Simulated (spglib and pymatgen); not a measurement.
Space group P4/mmm (No. 123); a = 3.5538 Å, b = 3.5538 Å, c = 9.5038 Å, α = 90.00°, β = 90.00°, γ = 90.00°

```csv
atom,site,symmetry,x,y,z
Y,1d,4/mmm,0.5000,0.5000,0.5000
Gd,1a,4/mmm,0.0000,0.0000,0.0000
Co,4i,2mm.,0.0000,0.5000,0.2520
B,2h,4mm,0.5000,0.5000,0.1543
B,2g,4mm,0.0000,0.0000,0.3500
```

**Question.** Describe the stacking of atomic layers parallel to (100) and the surface mesh of an ideal cut.

**Answer.** Surface mesh 3.554 Å × 9.504 Å, angle 90.0°, area 33.77 Å². The stacking repeats (up to a lateral shift) every 3.554 Å. Layers (atoms within 0.1 Å grouped), per mesh:

| layer | height (Å) | atoms | gap to next (Å) |
|---|---|---|---|
| 1 | 0.00 | B2 Co2 Gd | 1.78 |
| 2 | 1.78 | B2 Co2 Y | 1.78 |

The structure is the DFT-relaxed one (GGA, GGA+U or r2SCAN) of Materials Project entry mp-1224503. Worked out with spglib and pymatgen to 0.01 Å.
